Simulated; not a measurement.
Band structure of Ca₂H₃Br (P1, 6 atoms in the cell).

```
Ca2H3Br
1.0
    3.90294     0.00000     0.00000
   -1.95147     3.38004     0.00000
    0.00000     0.00000     6.85353
Ca H Br
2 3 1
Direct
  0.67656   0.33846   0.18471
  0.33980   0.67080   0.81487
  0.65430   0.32589   0.85108
  0.32767   0.66617   0.15000
  0.99972   0.99906   0.99772
  0.00194   0.99962   0.50162
```

Computed with PBEsol, PAW files made with PBE (plane waves).

Settings: basis.ecutwfc = 420 eV; kpoints.mp_grid.grid = 6 6 3; hamiltonian.xc = pbesol; hamiltonian.pseudopotentials = {kind: paw} (the program's default PAW files); scf.occupations.method = fermi_dirac; scf.occupations.width = 0.01 eV; kpoints.band_path.npoints = 8.

The starting cell comes from a database of computed structures (which also holds hypothetical and non-ambient phases and stackings), without a prior relaxation at this level. Its atoms were displaced at random from the sites of space group no. 164.

Question: Predict the gap along the standard path and the places of the band edges.

Answer: The gap along the path is 1.40 eV, from A to a point between H and A; the smallest direct gap on it is 1.73 eV.

Levels in eV from the top of the valence band on the path, bands 12 to 19:
```tsv
point	12	13	14	15	16	17	18	19
Γ	-3.85	-3.84	-3.04	-0.25	2.14	2.14	2.18	2.24
M	-4.36	-4.18	-3.77	-3.41	2.12	2.59	2.71	2.99
K	-5.12	-3.76	-3.59	-3.56	1.65	1.68	2.67	3.72
A	-4.20	-3.86	-3.85	0.00	1.73	1.95	1.97	2.68
L	-4.35	-4.27	-3.88	-3.01	1.51	2.00	2.29	3.66
H	-5.27	-3.80	-3.77	-3.46	2.36	2.38	2.41	3.76
```

Keys are those of the program.
